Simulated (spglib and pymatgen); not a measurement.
Lu(Al$_{2}$Cu)$_{4}$: one structure

Space group I4/mmm (No. 139); a = 8.706 Å, b = 8.706 Å, c = 5.052 Å, α = 90.00°, β = 90.00°, γ = 90.00°

```
atom  site  symmetry       x       y       z
----  ----  --------  ------  ------  ------
Lu      2a     4/mmm  0.0000  0.0000  0.0000
Al      8i      m2m.  0.0000  0.3476  0.0000
Al      8j      m2m.  0.0000  0.2176  0.5000
Cu      8f     ..2/m  0.2500  0.2500  0.2500
```

Task: Which lines does a powder of this crystal give with Mo Kα radiation (λ = 0.71073 Å)?

Result: Simulated powder pattern, Mo Kα, λ = 0.71073 Å (kinematic, ideal powder, no thermal factors, no anomalous dispersion; the 30 strongest lines at most, above 1 %, up to 2θ = 45°):

```
2θ (°)  I/Imax (%)          hkl
------  ----------  -----------
6.62            40        (110)
9.33            38        (101)
13.23           54        (211)
13.26           50        (220)
14.83           24        (310)
16.24           40        (301)
17.49          9.3        (112)
18.72          100        (202)
18.78           69        (321)
18.79           63        (400)
19.94          8.4        (330)
20.97           16        (222)
22.01           17        (312)
24.03          8.3        (510)
24.93           16  (431)+(501)
26.58          8.8        (213)
26.65           43        (422)
26.70           14        (440)
28.24          8.7        (303)
29.10          9.5        (512)
29.82           18        (323)
29.91          8.8        (611)
29.92           17        (620)
32.10           10        (532)
32.68          8.4        (004)
32.81           26        (602)
32.84           17        (631)
37.97           14        (404)
38.08           20        (642)
42.79          8.8        (822)
```

Structure: Materials Project mp-1103511, relaxed with DFT. Worked out with spglib and pymatgen to 0.01 Å.
